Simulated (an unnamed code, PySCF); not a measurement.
Bond stretch in NaH, singlet.

Methods: RMP2 = MP2 on RHF/aug-cc-pVTZ, frozen core (unnamed code); RHF/aug-cc-pVTZ (unnamed code); RKS-B3LYP/6-31G* = restricted B3LYP/6-31G*, spherical d run with PySCF.

Total energies in hartree (comparable only within one method and basis):

```csv
R / Å,RMP2,RHF,RKS-B3LYP/6-31G*
1.41,-162.37789,-162.34906,-162.81688
1.51,-162.39590,-162.36717,-162.83294
1.62,-162.40854,-162.37993,-162.84398
1.68,-162.41302,-162.38447,-162.84778
1.74,-162.41616,-162.38766,-162.85033
1.81,-162.41841,-162.38996,-162.85201
1.89,-162.41951,-162.39109,-162.85256
1.94,-162.41955,-162.39113,-162.85229
1.99,-162.41917,-162.39075,-162.85165
2.08,-162.41765,-162.38920,-162.84971
2.23,-162.41336,-162.38479,-162.84487
2.37,-162.40810,-162.37935,-162.83924
2.57,-162.39950,-162.37039,-162.83031
2.86,-162.38635,-162.35657,-162.81704
3.12,-162.37492,-162.34441,-162.80573
3.47,-162.36086,-162.32924,-162.79206
3.79,-162.34965,-162.31685,-162.78130
4.13,-162.33949,-162.30526,-162.77165
4.65,-162.32730,-162.29037,-162.76005
5.13,-162.31934,-162.27924,-162.75210
5.63,-162.31403,-162.26981,-162.74595
6.62,-162.31080,-162.25607,-162.73843
7.55,-162.31403,-162.24728,-162.73488
```

The restricted form behind RMP2, RHF, RKS-B3LYP/6-31G* keeps the bonding electrons paired and can't separate into open-shell fragments. The T1 diagnostic of CCSD on the restricted reference of RMP2 exceeds 0.045 at 2.86 to 7.55 Å.
